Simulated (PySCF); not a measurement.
Isomers of C2H3NO2. All species are isolated molecules in the gas phase. One relaxed conformer stands for each flexible species; it need not be the lowest. Strings in code marks are SMILES.

The T1 excitation (TDA) from two functionals at the same geometries (PBE0-D4/def2-TZVP), both in PySCF: PBE-D3(BJ)/def2-TZVP and B3LYP-D3(BJ)/def2-TZVP. B3LYP has the VWN-RPA correlation part, as in Gaussian. Excitations are Tamm–Dancoff values on a coarser integration grid. The basis has no diffuse functions, so Rydberg states are missing or too high.

```csv
species,B3LYP-D3(BJ)/def2-TZVP (eV)
`C(=O)=C(O)N`,2.59
"`O=CNC=O` (O–C–N–C torsion 0°, C–N–C–O torsion 0°)",3.84
"`[H]/N=C/OC=O` (N–C–O–C torsion 180°, C–O–C–O torsion 0°)",4.72
"`OC(=O)N=C` (C–N–C–O torsion 65°, O–C–O–H torsion 0°)",3.96
`C(#N)OCO`,6.60
"`O=C/N=C/O` (O–C–N–C torsion 34°, N–C–O–H torsion 2°)",3.84
```

**Question.** What does PBE-D3(BJ)/def2-TZVP give for each?

**Answer.** 
- `C(=O)=C(O)N`: 2.47
- `O=CNC=O` (O–C–N–C torsion 0°, C–N–C–O torsion 0°): 3.41
- `[H]/N=C/OC=O` (N–C–O–C torsion 180°, C–O–C–O torsion 0°): 4.26
- `OC(=O)N=C` (C–N–C–O torsion 65°, O–C–O–H torsion 0°): 3.56
- `C(#N)OCO`: 6.44
- `O=C/N=C/O` (O–C–N–C torsion 34°, N–C–O–H torsion 2°): 3.43
Over these rows, drawn at random from the members with no instability flagged (it was tested for open shells, ions and some series alone), PBE minus B3LYP-D3(BJ): mean -0.33 eV, from -0.47 eV to -0.12 eV.
